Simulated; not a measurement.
# Calculated records

### A low-energy model for Tl2WCl6 (started from the K2PtCl6 type) (Fm-3m): bands, U and J

It takes space group Fm-3m (No. 225, cubic). Conventional cell: a = 9.435 Å, b = 9.435 Å, c = 9.435 Å, α = 90.00°, β = 90.00°, γ = 90.00°. Nearest to Tl lie 12 Cl at 3.34 Å. W has 6 Cl at 2.33 Å nearest. Cl has 1 W at 2.33 Å nearest. Farther neighbours and most contacts between anions are not listed.

```
Tl W Cl
1.0
     4.71729    0.00000    4.71729
     4.71729    4.71729    0.00000
     0.00000    4.71729    4.71729
Tl W Cl
2 1 6
Direct
  0.25000 0.25000 0.25000
  0.75000 0.75000 0.75000
  0.00000 0.00000 0.00000
  0.24718 0.24718 0.75282
  0.75282 0.75282 0.24718
  0.24718 0.75282 0.24718
  0.75282 0.24718 0.75282
  0.75282 0.24718 0.24718
  0.24718 0.75282 0.75282
```

```
method              : DFT, LDA, plane waves, PAW (and 1 further level or step)
program             : unnamed code
settings of one run : cutoff 420 eV, 4×4×4 k-mesh, smearing width 0.08 eV, default PAW, coordination {"W": "octahedral"}, magnetic state non-magnetic by constraint
cost                : 2 runs, 30 s in all on 4 threads of Arm Neoverse V2, shared host (the runs of this entry)
notes               : The structure was built from a prototype and need not be the compound’s stable phase. The structure was relaxed with LDA. The structure type comes from a generator and need not be one that this composition takes. Limits: no spin-orbit coupling. The bands cross the Fermi level under this constraint, which need not be the crystal’s state: magnetic order, correlation or a lattice distortion may open a gap. Spin-orbit coupling, which is strong for atoms this heavy, is left out. Coarse meshes can leave U off its limit, most where the target bands are metallic.
W t2g               : U 2.33 eV, U′ 1.83 eV, J 0.22 eV, bare V 9.5 eV
method              : constrained RPA on non-magnetic LDA, 2×2×2 mesh, static; search for lower states off
```

For W t2g, screening cuts the on-site interaction from 9.55 eV to 2.33 eV. U − 2J differs from U′ by +0.07 eV, so the Kanamori relation holds well.

[Paths, hosts, dates, memory and timing lines, banners, echoed tables and standing remarks are left out of the program output.]

[Logs are printed without paths, hosts, clocks, repeated set-up lines and the standing remarks that a program may print on its own settings, such as how far it seeks lower states.]

[Runs of the session that timed out or met a known fault of the program may be left out.]

[Hosts, paths, dates, database ids (printed as entryN), source tags and the programs' standing remarks are cut or masked in the printed files.]
